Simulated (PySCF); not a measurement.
GeH₆MgOSi.

```xyz
10

Mg     0.0000     0.0000    -0.2358
Ge     0.0000     0.0000     2.3302
H      0.7873     1.1900     2.9363
H     -1.4242     0.0868     2.9363
H      0.6369    -1.2768     2.9363
O      0.0000     0.0000    -2.0402
Si     0.0000     0.0000    -3.6816
H      0.6982    -1.2075    -4.2271
H      0.6966     1.2084    -4.2271
H     -1.3948    -0.0009    -4.2271
```
Charge 0, spin multiplicity 1.

The structure is a stationary point at B3LYP-D3(BJ)/def2-SVP. The structure was generated by enumeration; whether it is a known compound was not checked. Other conformers were not sampled.

Calculation: PySCF with HF/pcSseg-1. Non-relativistic, no solvent.

Q: Give the absolute GIAO shielding of each atom: isotropic value and principal components (ppm). (The exact figures need the calculation; the answer reports its results.)

A: 
```json
[
 {"atom": "Mg1", "σ(iso)": "517.3", "σ11": "420.4", "σ22": "420.4", "σ33": "711.0", "span": "290.7"},
 {"atom": "Ge2", "σ(iso)": "1898.5", "σ11": "1833.3", "σ22": "1931.1", "σ33": "1931.1", "span": "97.8"},
 {"atom": "H3", "σ(iso)": "28.8", "σ11": "22.9", "σ22": "23.1", "σ33": "40.3", "span": "17.4"},
 {"atom": "H4", "σ(iso)": "28.8", "σ11": "22.9", "σ22": "23.1", "σ33": "40.3", "span": "17.4"},
 {"atom": "H5", "σ(iso)": "28.8", "σ11": "22.9", "σ22": "23.1", "σ33": "40.3", "span": "17.4"},
 {"atom": "O6", "σ(iso)": "347.6", "σ11": "344.9", "σ22": "344.9", "σ33": "353.0", "span": "8.2"},
 {"atom": "Si7", "σ(iso)": "444.9", "σ11": "408.7", "σ22": "408.7", "σ33": "517.2", "span": "108.5"},
 {"atom": "H8", "σ(iso)": "27.3", "σ11": "24.0", "σ22": "25.5", "σ33": "32.2", "span": "8.2"},
 {"atom": "H9", "σ(iso)": "27.3", "σ11": "24.0", "σ22": "25.5", "σ33": "32.2", "span": "8.2"},
 {"atom": "H10", "σ(iso)": "27.3", "σ11": "24.0", "σ22": "25.5", "σ33": "32.2", "span": "8.2"}
]
```
